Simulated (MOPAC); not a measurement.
Input file for MOPAC: PM6 on LiB+, 2S+1 = 2, a spin state set in the input, which need not be the lowest, a point of a bond scan (R = 2.395 Å). Charge +1.

```
PM6 1SCF PRECISE CHARGE=1 UHF MS=0.5 THREADS=1
BLi

Li     0.00000000 1     0.00000000 1     0.00000000 1
B      0.00000000 1     0.00000000 1     2.39469700 1
```

The log:

```
*******************************************************************************
 **                                                                           **
 **                              MOPAC v23.2.5                                **
 **                                                                           **
 *******************************************************************************
 ** MOPAC's Digital Object Identifier: https://doi.org/10.5281/zenodo.6511958 **
 **                                                                           **
 ** Please cite the open-source release paper for use of this MOPAC version:  **
 ** J. E. Moussa and J. J. P. Stewart (2026)                                  **
 ** MOPAC: An open-source semiempirical molecular orbital program             **
 ** J. Open Source Softw., 11(119), 8025, https://doi.org/10.21105/joss.08025 **
 *******************************************************************************

                              PM6 CALCULATION RESULTS

 *******************************************************************************
 *  PM6        - The PM6 Hamiltonian to be used
 *  UHF        - UNRESTRICTED HARTREE-FOCK CALCULATION
 *
 *
 *
 *                 CHARGE ON SYSTEM = +1
 *
 *
 *
 *  MS=        - IN MECI, MAGNETIC COMPONENT OF SPIN =  0.5
 *  PRECISE    - TIGHTER CRITERIA TO BE USED
 *  1SCF       - DO 1 SCF AND THEN STOP
 *  THREADS=1  - MULTI-THREADING NOT USED
 *  T=         - A TIME OF 172800.0 SECONDS REQUESTED
 *  DUMP=N     - RESTART FILE WRITTEN EVERY 7200.0 SECONDS REQUESTED
 *******************************************************************************
PM6 1SCF PRECISE CHARGE=1 UHF MS=0.5 THREADS=1
 BLi

   ATOM   CHEMICAL          X               Y               Z
  NUMBER   SYMBOL      (ANGSTROMS)     (ANGSTROMS)     (ANGSTROMS)

     1      Li          0.00000000  *   0.00000000  *   0.00000000  *
     2       B          0.00000000  *   0.00000000  *   2.39469700  *



          CARTESIAN COORDINATES

    NO.       ATOM           X           Y           Z

     1        Li          0.0000      0.0000      0.0000
     2         B          0.0000      0.0000      2.3947

 General Reference for PM6:
 "Optimization of Parameters for Semiempirical Methods V: Modification of NDDO Approximations
 and Application to 70 Elements", J. J. P. Stewart, J. Mol. Mod., 13, 1173-1213 (2007)
 URL: https://link.springer.com/article/10.1007/s00894-007-0233-4

           Empirical Formula: Li B  =     2 atoms



      MOLECULAR POINT GROUP   :   C*v


          UHF CALCULATION, NO. OF ALPHA ELECTRONS =    2
                           NO. OF BETA  ELECTRONS =    1

 -------------------------------------------------------------------------------
 PM6 1SCF PRECISE CHARGE=1 UHF MS=0.5 THREADS=1
 BLi



     1SCF WAS SPECIFIED, SO BFGS WAS NOT USED
     SCF FIELD WAS ACHIEVED


                              PM6 CALCULATION
                                                       MOPAC v23.2.5 Linux




          FINAL HEAT OF FORMATION =        263.10986 KCAL/MOL =    1100.85164 KJ/MOL


          COSMO AREA              =         85.38 SQUARE ANGSTROMS
          COSMO VOLUME            =         68.33 CUBIC ANGSTROMS

          IONIZATION POTENTIAL    =         11.395685 EV
          ALPHA SOMO LUMO (EV)    =        -11.396 -5.163
          BETA  SOMO LUMO (EV)    =        -16.087 -4.536
          NO. OF ALPHA ELECTRONS  =          2
          NO. OF BETA  ELECTRONS  =          1
          MOLECULAR WEIGHT        =         17.7500         POINT GROUP:  C*v

          MOLECULAR DIMENSIONS (Angstroms)

            Atom       Atom       Distance
            B     2   Li     1     2.39470
            B     2   Li     1     0.00000
           Li     1    B     2     0.00000


          SCF CALCULATIONS        =          1





   ATOM   CHEMICAL          X               Y               Z
  NUMBER   SYMBOL      (ANGSTROMS)     (ANGSTROMS)     (ANGSTROMS)

     1      Li          0.00000000  *   0.00000000  *   0.00000000  *
     2       B          0.00000000  *   0.00000000  *   2.39469700  *

                             CARTESIAN COORDINATES

   1   Li        0.000000000     0.000000000     0.000000000
   2    B        0.000000000     0.000000000     2.394697000


           Empirical Formula: Li B  =     2 atoms



      MOLECULAR POINT GROUP   :   C*v


          ALPHA EIGENVALUES
 -17.16810 -11.39569  -5.16318  -5.16318  -3.66376  -0.25339  -0.25339  -0.16401


           BETA EIGENVALUES
 -16.08725  -4.53610  -4.53610  -4.11249  -2.66961  -0.03039  -0.03039   0.06902


              NET ATOMIC CHARGES AND DIPOLE CONTRIBUTIONS

  ATOM NO.   TYPE          CHARGE      No. of ELECS.   s-Pop       p-Pop
    1         Li           0.834951        0.1650     0.15514     0.00991
    2          B           0.165049        2.8350     1.95593     0.87902
 DIPOLE           X         Y         Z       TOTAL
 POINT-CHG.     0.000     0.000    -5.107     5.107
 HYBRID         0.000     0.000     0.379     0.379
 SUM            0.000     0.000    -4.727     4.727


          ATOMIC ORBITAL ELECTRON POPULATIONS

     Atom    s        px        py        pz
    1 Li   0.15514   0.00000   0.00000   0.00991
    2  B   1.95593   0.00000   0.00000   0.87902


                    (SZ)    =    0.500000
                    (S**2)  =    0.752637


          ATOMIC ORBITAL SPIN POPULATIONS

    Atom   Total    s     px     py     pz
         Atomic
    1 Li  0.1382  0.129  0.000  0.000  0.009
    2  B  0.8618  0.021  0.000  0.000  0.841

 **********************
 *                    *
 * JOB ENDED NORMALLY *
 *                    *
 **********************




 == MOPAC DONE ==
```

The run finished.

Cost: very roughly 0.020 core-seconds.
